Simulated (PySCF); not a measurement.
Gas-phase reaction: 3 HCOOH + 5 SiH3 ⇌ 2 CH3Si(OH)3 + c-Si3H6 + CH3

Computed with PySCF and rigid-rotor harmonic-oscillator thermochemistry at 1 bar. † marks an energy on the PBE0/def2-TZVP geometry and frequencies; other levels use their own. MP2 and CCSD(T) freeze the core. Open shells (unrestricted): SiH3 (multiplicity 2), CH3 (multiplicity 2); the rest are closed-shell singlets. No R ln 2 is added for the mirror-image form of CH3Si(OH)3. CH3Si(OH)3, c-Si3H6: computed as isolated molecules; such fragments, hydroxides, amides, oligomers or adducts are transient or little studied in the gas. MP2 isn't extrapolated to the basis-set limit; its ΔH°(298 K) is -1289.0 kJ in def2-SVP and -1543.3 kJ in def2-TZVPP. CCSD(T) isn't extrapolated to the basis-set limit. The harmonic model lacks anharmonicity and excited electronic states, which grow with temperature; levels with a mode under 35 cm⁻¹ are left out. Internal rotation in HCOOH, CH3Si(OH)3 is treated as a harmonic vibration of one conformer, which makes the entropy rough.

```csv
level,"ΔE electronic, kJ","ΔH°(298 K), kJ","ΔS°(298 K), J/K","ΔG°(1600 K), kJ"
CCSD(T)/def2-SVP†,-1311,-1238,-623,-330
HF/def2-TZVP†,-1337,-1263,-623,-355
MP2/def2-SVP†,-1363,-1289,-623,-381
MP2/def2-TZVPP†,-1617,-1543,-623,-636
PBE/def2-SVP,-1295,-1224,-604,-348
r2SCAN/def2-TZVP†,-1535,-1462,-623,-554
```
ΔH° is lowest at MP2/def2-TZVPP† and highest at PBE/def2-SVP. No reference value is set beside these.
